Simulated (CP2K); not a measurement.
A user runs CP2K on ZnF₂ (P4_2/mnm, 6 atoms in the cell) and asks whether the run is sound. The aim is a self-consistent single point with DFT PBE, GPW, DZVP-MOLOPT-SR-GTH basis, GTH-PBE potentials (GTH_POTENTIALS).

Cell that was meant: a = 4.7551 Å, b = 4.7551 Å, c = 3.1677 Å, α = 90.00°, β = 90.00°, γ = 90.00°.

Part of the input:

```
        BETA 1
      &END MIXING
    &END SCF
    &XC
      &XC_FUNCTIONAL PBE
      &END XC_FUNCTIONAL
    &END XC
```

Log, with long lists cut:

```
 GLOBAL| Method name                                                        CP2K
   [... lines left out ...]
                        No outer SCF

 Extrapolation method: initial_guess

 Number of electrons:                                                         52
 Number of occupied orbitals:                                                 26
 Number of molecular orbitals:                                                35

 Number of orbital functions:                                                102
 Number of independent orbital functions:                                    102
 SCF WAVEFUNCTION OPTIMIZATION

  Step     Update method      Time    Convergence         Total energy    Change

 *** WARNING in fm/cp_fm_elpa.F:518 :: Setting real_kernel for ELPA failed ***

     1 NoMix/Diag. 0.20E+00      -     1.78994231      -218.3320819321 -2.18E+02

 *** WARNING in fm/cp_fm_elpa.F:518 :: Setting real_kernel for ELPA failed ***

     2 Broy./Diag. 0.20E+00      -     0.07022616      -203.5655156873  1.48E+01

 *** WARNING in fm/cp_fm_elpa.F:518 :: Setting real_kernel for ELPA failed ***

     3 Broy./Diag. 0.20E+00      -     0.13594993      -212.1229127806 -8.56E+00

   [... lines left out ...]

    11 Broy./Diag. 0.20E+00      -     0.00008882      -218.0495401864  6.89E-04

 *** WARNING in fm/cp_fm_elpa.F:518 :: Setting real_kernel for ELPA failed ***

    12 Broy./Diag. 0.20E+00      -     0.00001220      -218.0495937109 -5.35E-05

 *** WARNING in fm/cp_fm_elpa.F:518 :: Setting real_kernel for ELPA failed ***

    13 Broy./Diag. 0.20E+00      -     0.00001385      -218.0496624117 -6.87E-05

 *** WARNING in fm/cp_fm_elpa.F:518 :: Setting real_kernel for ELPA failed ***

    14 Broy./Diag. 0.20E+00      -     0.00000096      -218.0496766315 -1.42E-05
  *** SCF run converged in    14 steps ***

  Overlap energy of the core charge distribution:               0.00000000060723
  Self energy of the core charge distribution:               -416.55031918528852
  Core Hamiltonian energy:                                    124.88103250575890
  Hartree energy:                                             110.69500823001336
  Exchange-correlation energy:                                -37.07539818258247

  Total energy:                                              -218.04967663149151

 ENERGY| Total FORCE_EVAL ( QS ) energy [hartree]           -218.049654640426269

 FORCES| Atomic forces [hartree/bohr]
 FORCES|   Atom     x               y               z               |f|
   [... lines left out ...]
 STRESS|                        x                   y                   z
 STRESS|      x        1.03464804956E+05  -1.62853665864E-01   8.46700082180E-04
 STRESS|      y       -1.62853665864E-01   1.03464804956E+05   8.37782004771E-04
 STRESS|      z        8.46700082180E-04   8.37782004771E-04   1.66142133335E+05
 STRESS| 1/3 Trace                                             1.24357247749E+05
```

### Question
Can these results be used? Check the input.

### Answer
The run is not sound. The fault is a single k-point for a small cell. The zone centre alone samples the bands of a small cell poorly; it suits large supercells. To fix it, use a k-point mesh or a larger supercell. The run converged in 14 iterations without an error; against the sound input the free energy rises by 732 meV/atom, the pressure goes from 3.06 to 12.44 GPa, the largest force goes from 0.301 to 0.015 eV/Å and the gap on the mesh goes from 3.476 to 3.357 eV. The full log also holds: “WARNING in fm/cp_fm_elpa.F:518 :: Setting real_kernel for ELPA failed”.

An input that runs soundly differs in these lines (not the only fix; some lines may just follow from the change or write a value another way):
```diff
+    &KPOINTS
+      SCHEME MONKHORST-PACK 7 7 10
+      GAMMA_CENTERED T
+    &END KPOINTS
```

With that input, the run converged in 16 iterations: free energy E − TS -5937.8236 eV; top of the valence band (on the code's own zero) 0.68 eV; gap on the k-point mesh 3.48 eV; pressure 3.06 GPa; largest force (vector length) 0.301 eV/Å (DFT PBE, GPW, DZVP-MOLOPT-SR-GTH basis, GTH-PBE potentials (GTH_POTENTIALS)).

On the sound input: the starting cell comes from a database of computed structures (which also holds hypothetical and non-ambient phases and stackings), without a prior relaxation at this level. Its lattice was rescaled by a random factor within 2.5 % of one. Values carry the incompleteness of an atom-centred basis. With a pressure of about 3 GPa the cell is away from its equilibrium volume at this level.
